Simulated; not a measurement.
System: C2H3O2 (charge +1, singlet). It need not be the lowest isomer of its formula. 
Geometry from a B3LYP-D3(BJ)/def2-TZVP optimisation:
```
C
O 1 1.2502
H 2 0.9852 1 116.48
H 1 1.0918 2 115.97 3 -180.00
C 1 1.5198 4 119.31 2 -180.00
O 5 1.1931 1 116.68 4 0.00
H 5 1.1037 6 125.55 1 -180.00
```
Charge +1, spin multiplicity 1.

Parts of the frozen-core correlation energy in cc-pVTZ (hartree). Frozen orbitals: 4; correlated occupied orbitals by spin: 11 and 11; virtual: 147 and 147. Spin-orbit coupling is left out. No relativistic terms. The restricted reference is unstable.

```json
[
 {"term": "reference (HF)", "value": "-226.95657"},
 {"term": "MP2 opposite-spin", "value": "___"},
 {"term": "MP2 same-spin", "value": "___"},
 {"term": "CCSD correlation", "value": "___"},
 {"term": "(T)", "value": "-0.03379"},
 {"term": "T1 diagnostic", "value": "0.018"},
 {"term": "largest doubles amplitude", "value": "0.070"}
]
```

**Question.** Some entries are withheld; supply them.

**Answer.** 
- MP2 opposite-spin, value: -0.56879
- MP2 same-spin, value: -0.18683
- CCSD correlation, value: -0.77113
